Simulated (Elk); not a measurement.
# Polar Kerr effect of Mn3Sb, part 2 of 2

Wanted: σ_xx, σ_xy and the Kerr angle of Mn3Sb with spin–orbit coupling.

Elk 11.2.3 (patched build); PBE; all-electron APW+lo, Dirac cores, scalar-relativistic bands with second-variational spin-orbit coupling.

So far. Step 2 (Self-consistent run): After 39 cycles the largest moment stands at 2.79 μB.

### Step 4. Optics with a broadening of 0.20 eV (continued)

Intraband term left out, so in a metal the low energies lack the Drude part. Optical conductivity against photon energy:

| photon energy (eV) | Re sigma xx (S/cm) | Im sigma xx (S/cm) | Re sigma xy (S/cm) | Im sigma xy (S/cm) | Re sigma zz (S/cm) | Im sigma zz (S/cm) |
| --- | --- | --- | --- | --- | --- | --- |
| 0.0 | 2894 | 0 | -184 | 0 | 2921 | 0 |
| 0.5 | 3404 | -1264 | -204 | -27.2 | 3407 | -1252 |
| 1.0 | 4693 | -2255 | -204 | -69.3 | 4693 | -2247 |
| 1.5 | 6937 | -144 | -191 | -257 | 6941 | -136 |
| 2.0 | 5400 | 1018 | -31.2 | -165 | 5393 | 1018 |
| 2.5 | 4431 | 472 | -0.858 | -127 | 4427 | 467 |
| 3.0 | 5161 | -315 | 12.8 | -81.1 | 5155 | -313 |
| 3.5 | 5592 | 456 | -46.6 | -87.1 | 5594 | 465 |
| 4.0 | 5550 | 411 | -57.8 | -107 | 5545 | 411 |
| 4.5 | 5974 | 854 | 15.7 | -153 | 5956 | 841 |
| 5.0 | 6044 | 1085 | 1.42 | -168 | 6057 | 1092 |
| 5.5 | 6166 | 1564 | 174 | -141 | 6192 | 1549 |
| 6.0 | 6277 | 1703 | 79.5 | -41.4 | 6243 | 1701 |
| 6.5 | 6564 | 3244 | 106 | 10.6 | 6579 | 3250 |
| 7.0 | 5627 | 3337 | 68.3 | 32.8 | 5622 | 3333 |
| 7.5 | 5272 | 4289 | 30.3 | 19.9 | 5287 | 4283 |
| 8.0 | 4229 | 4123 | 28.5 | -15.8 | 4237 | 4126 |

### Step 5. Optics with a broadening of 0.49 eV

The broadening stands for the lifetime of the excited states; it lowers and widens the peaks.

elk.in reads:

```
tasks
  121
  122

xctype
  20

rgkmax
  7.0

nempty
  14

swidth
  0.018

reducebf
  0.5

epsengy
  1e-05

maxscl
  100

lmaxi
  3

spinpol
  .true.

spinorb
  .true.

cmagz
  .true.

intraband
  .false.

sppath
  './'

avec
  7.56211703291 0.00000000000 0.00000000000
  0.00000000000 7.56211703291 0.00000000000
  0.00000000000 0.00000000000 7.56211703291

atoms
  2
  'Mn.in'
  3
  0.0000000000 0.5000000000 0.5000000000   0.000000 0.000000 -0.000262
  0.5000000000 0.0000000000 0.5000000000   0.000000 0.000000 -0.000262
  0.5000000000 0.5000000000 0.0000000000   0.000000 0.000000 -0.000262
  'Sb.in'
  1
  0.0000000000 0.0000000000 0.0000000000   0.000000 0.000000 0.000000

ngridk
  10 10 10

wplot
  240 100 0
  0.00000 0.30000

optcomp
  1 1
  1 2
  3 3
```

On the command line:

```console
> OMP_NUM_THREADS=4 elk
```

The log of the run:

```text
┌─────────────────────────────────┐
│ Elk code version 11.2.3 started │
└─────────────────────────────────┘

Info(readinput): the functional depends on the density's gradient
 muffin-tin radial points multiplied by    2.00000
 (not where nrmtscf is given)

┌────────────────────┐
│ Current task : 121 │
└────────────────────┘

Info(dielectric):
 dielectric tensor written to EPSILON_ij.OUT
 optical conductivity written to SIGMA_ij.OUT
 for components
  i = 1, j = 1
  i = 1, j = 2
  i = 3, j = 3

┌────────────────────┐
│ Current task : 122 │
└────────────────────┘

Warning(chksvso): spin-orbit splittings by the second variation are low [figures from our tests cut]: local-orbitals by j (lorbdm 7 and 8, zora) mend levels alone

Info(dielectric):
 dielectric tensor written to EPSILON_ij.OUT
 optical conductivity written to SIGMA_ij.OUT
 for components
  i = 1, j = 1
  i = 1, j = 2

Info(moke):
 complex Kerr angle in degrees written to KERR.OUT

┌──────────────────┐
│ Elk code stopped │
└──────────────────┘
```

Run time: 74 s. Hardware: 4 threads of Arm Neoverse V1, shared host; peak memory 0.05 GiB; 4.9 min of CPU time.

Intraband term left out, so in a metal the low energies lack the Drude part. The polar Kerr angle by photon energy; values in degrees:

| photon energy (eV) | rotation | ellipticity |
| --- | --- | --- |
| 0.0 | 0 | 0 |
| 0.2 | 0.203 | -0.131 |
| 0.4 | 0.298 | -0.117 |
| 0.6 | 0.348 | -0.0741 |
| 0.8 | 0.365 | -0.0300 |
| 1.0 | 0.365 | -4.2e-5 |
| 1.2 | 0.367 | 0.0172 |
| 1.4 | 0.377 | 0.0390 |
| 1.6 | 0.379 | 0.0706 |
| 1.8 | 0.369 | 0.0978 |
| 2.0 | 0.360 | 0.117 |
| 2.2 | 0.352 | 0.142 |
| 2.4 | 0.333 | 0.171 |
| 2.6 | 0.298 | 0.191 |
| 2.8 | 0.256 | 0.189 |
| 3.0 | 0.225 | 0.164 |
| 3.2 | 0.221 | 0.127 |
| 3.4 | 0.244 | 0.105 |
| 3.6 | 0.270 | 0.105 |
| 3.8 | 0.292 | 0.114 |
| 4.0 | 0.316 | 0.135 |
| 4.2 | 0.329 | 0.170 |
| 4.4 | 0.325 | 0.207 |
| 4.6 | 0.312 | 0.233 |
| 4.8 | 0.311 | 0.254 |
| 5.0 | 0.314 | 0.299 |
| 5.2 | 0.286 | 0.365 |
| 5.4 | 0.211 | 0.419 |
| 5.6 | 0.113 | 0.419 |
| 5.8 | 0.0460 | 0.370 |
| 6.0 | 0.0251 | 0.322 |
| 6.2 | 0.0126 | 0.297 |
| 6.4 | -0.00471 | 0.275 |
| 6.6 | -0.0186 | 0.249 |
| 6.8 | -0.0288 | 0.225 |
| 7.0 | -0.0390 | 0.196 |
| 7.2 | -0.0362 | 0.162 |
| 7.4 | -0.0209 | 0.137 |
| 7.6 | -0.00165 | 0.122 |
| 7.8 | 0.0224 | 0.119 |
| 8.0 | 0.0404 | 0.134 |

### Step 6. A faulty input

An input with a fault is tried, to see how the program answers.

elk.in reads:

```
tasks
  0

xctype
  20

rgkmax
  high

nempty
  14

swidth
  0.003

reducebf
  0.5

epsengy
  1e-05

maxscl
  60

lmaxi
  3

spinpol
  .true.

spinorb
  .true.

cmagz
  .true.

sppath
  './'

avec
  7.56211703291 0.00000000000 0.00000000000
  0.00000000000 7.56211703291 0.00000000000
  0.00000000000 0.00000000000 7.56211703291

atoms
  2
  'Mn.in'
  3
  0.0000000000 0.5000000000 0.5000000000   0.000000 0.000000 -0.262500
  0.5000000000 0.0000000000 0.5000000000   0.000000 0.000000 -0.262500
  0.5000000000 0.5000000000 0.0000000000   0.000000 0.000000 -0.262500
  'Sb.in'
  1
  0.0000000000 0.0000000000 0.0000000000   0.000000 0.000000 0.000000

ngridk
  6 6 6
```

On the command line:

```console
> OMP_NUM_THREADS=4 elk
```

The log of the run:

```text
┌─────────────────────────────────┐
│ Elk code version 11.2.3 started │
└─────────────────────────────────┘

Error(readinput): error reading from elk.in
Problem occurred in 'rgkmax' block
Check input convention in manual
```

The job ended after 0.01 s (4 threads; peak memory 0.05 GiB).

The run ended with an error.

The program's message: “Error(readinput): error reading from elk.in”

The fault put into the input: a word for a number.

The value must be typed in digits.

### Step 7. The strongest peak

The largest local extreme of the rotation above 1.5 eV, for majority spin along +z:

| broadening (eV) | energy (eV) | rotation (°) | ellipticity (°) | rotation at 1.96 eV (°) |
| --- | --- | --- | --- | --- |
| 0.20 | 5.17 | 0.454 | 0.414 | 0.357 |
| 0.49 | 1.53 | 0.380 | 0.059 | 0.361 |

### Step 8. What came out

```json
{"net spin moment": "8.29 μB a cell", "strongest peak above 1.5 eV": "0.45° at 5.2 eV", "rotation at 1.96 eV": "0.36°"}
```

Above 1.5 eV the rotation peaks at 5.17 eV, with 0.45° for majority spin along +z at a broadening of 0.20 eV. The run's majority spin points along +z; the magnetisation points the other way, and the angle changes sign with it. The intraband (Drude) term is left out, which matters in a metal: most under about 1.5 eV, and higher wherever the diagonal response is small. Which peak is strongest changes with the broadening. These are independent-particle spectra on a 10×10×10 mesh, not shown converged.

[Logs and program files are shortened in this print: banners, set-up blocks, solver, clock and traceback lines can be left out without a mark of their own.]

[Logs are printed without paths, hosts, clocks, repeated set-up lines and the standing remarks that a program may print on its own settings, such as how far it seeks lower states.]

[Hosts, paths, dates, database ids (printed as entryN), source tags and the programs' standing remarks are cut or masked in the printed files.]

[Where a cell is said to come from a database of computed structures, the database is the Materials Project.]
